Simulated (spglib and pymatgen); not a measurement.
# Ce2NCl3 in Ibam

Space group Ibam (No. 72); a = 6.874 Å, b = 13.727 Å, c = 6.095 Å, α = β = γ = 90.00°

```json
[
 {"atom": "Ce", "site": "8j", "symmetry": "..m", "x": "0.1758", "y": "0.0936", "z": "0.0000"},
 {"atom": "N", "site": "4a", "symmetry": "222", "x": "0.0000", "y": "0.0000", "z": "0.2500"},
 {"atom": "Cl", "site": "4b", "symmetry": "222", "x": "0.0000", "y": "0.5000", "z": "0.2500"},
 {"atom": "Cl", "site": "8j", "symmetry": "..m", "x": "0.3157", "y": "0.3018", "z": "0.0000"}
]
```

Q: List all atoms of the conventional cell.

A: 24 atoms, in fractional coordinates:

| atom | x | y | z |
|---|---|---|---|
| Ce | 0.1758 | 0.0936 | 0.0000 |
| Ce | 0.1758 | 0.9064 | 0.5000 |
| Ce | 0.3242 | 0.4064 | 0.5000 |
| Ce | 0.3242 | 0.5936 | 0.0000 |
| Ce | 0.6758 | 0.4064 | 0.0000 |
| Ce | 0.6758 | 0.5936 | 0.5000 |
| Ce | 0.8242 | 0.0936 | 0.5000 |
| Ce | 0.8242 | 0.9064 | 0.0000 |
| N | 0.0000 | 0.0000 | 0.2500 |
| N | 0.0000 | 0.0000 | 0.7500 |
| N | 0.5000 | 0.5000 | 0.2500 |
| N | 0.5000 | 0.5000 | 0.7500 |
| Cl | 0.0000 | 0.5000 | 0.2500 |
| Cl | 0.0000 | 0.5000 | 0.7500 |
| Cl | 0.5000 | 0.0000 | 0.2500 |
| Cl | 0.5000 | 0.0000 | 0.7500 |
| Cl | 0.1843 | 0.1982 | 0.5000 |
| Cl | 0.1843 | 0.8018 | 0.0000 |
| Cl | 0.3157 | 0.3018 | 0.0000 |
| Cl | 0.3157 | 0.6982 | 0.5000 |
| Cl | 0.6843 | 0.3018 | 0.5000 |
| Cl | 0.6843 | 0.6982 | 0.0000 |
| Cl | 0.8157 | 0.1982 | 0.0000 |
| Cl | 0.8157 | 0.8018 | 0.5000 |

Structure: Materials Project mp-1101996, relaxed with DFT. Analysis: spglib and pymatgen, 0.01 Å.
